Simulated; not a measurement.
Molecule: sum formula ZnNH2F, net charge 0, singlet state. SMILES: [F][Zn][NH2]
Structure (B3LYP-D3(BJ)/def2-TZVP minimum search):
```xyz
5

Zn    -0.0012     0.0264    -0.0189
F      0.6678     1.2832    -1.0449
N     -0.5468    -1.3318     1.0593
H     -1.1867    -1.9848     0.6234
H     -0.9606    -1.0348     1.9346
```

Quantity: atomisation energy (electronic, to ground-state atoms), in kcal/mol. Correlated levels leave the core frozen unless marked. UHF or UKS for open shells. No spin-orbit coupling. The frozen core is the preceding noble-gas configuration, with the filled d and f shells of earlier blocks. Non-relativistic. The coupled-cluster limit lacks core correlation, which all-electron functionals hold. CBS marks a two-point X^-3 extrapolation of the correlation energy; Hartree-Fock from the larger set. The bracket is a focal-point correction in the basis named.

| level | program | atomisation energy (kcal/mol) | rough core time |
|---|---|---|---|
| HF/def2-SVPD | unnamed code | 223.7 | - |
| HF/def2-TZVPPD | unnamed code | 213.9 | - |
| BLYP-D3(BJ)/def2-TZVPD | unnamed code + dftd3 | 337.2 | under 20 s |
| r2SCAN-D4/def2-TZVPD | unnamed code + dftd4 | 337.3 | under 20 s |
| PBE0-D3(BJ)/def2-TZVPD | unnamed code + dftd3 | 332.9 | under 20 s |
| r2SCANh/def2-TZVPD | unnamed code | 332.3 | under 20 s |
| wB97M-V/def2-TZVPD | unnamed code | 337.1 | under 20 s |
| MP2/6-31G* | unnamed code | 321.0 | - |
| RI-MP2/def2-QZVPPD | unnamed code | 348.8 | under 20 s |
| CCSD/def2-SVPD | unnamed code | 325.5 | - |
| CCSD/def2-TZVPP | unnamed code | 318.5 | - |
| CCSD(T)/6-31G | unnamed code | 281.9 | under 20 s |
| CCSD(T)/def2-TZVPPD | unnamed code | 328.9 | 50 s |
| RI-MP2/CBS(def2-TZVPPD,def2-QZVPPD)+[CCSD(T)-MP2]/def2-SVPD | unnamed code | 337.0 | 21 s |
| RI-MP2/CBS(def2-TZVPPD,def2-QZVPPD)+[CCSD(T)-MP2]/def2-TZVPPD | unnamed code | 338.5 | 60 s |

Core times are rough, on shared machines, summed over the molecules involved; a dash marks a level read off another run, or run on other hardware, by another program or under a memory cap.
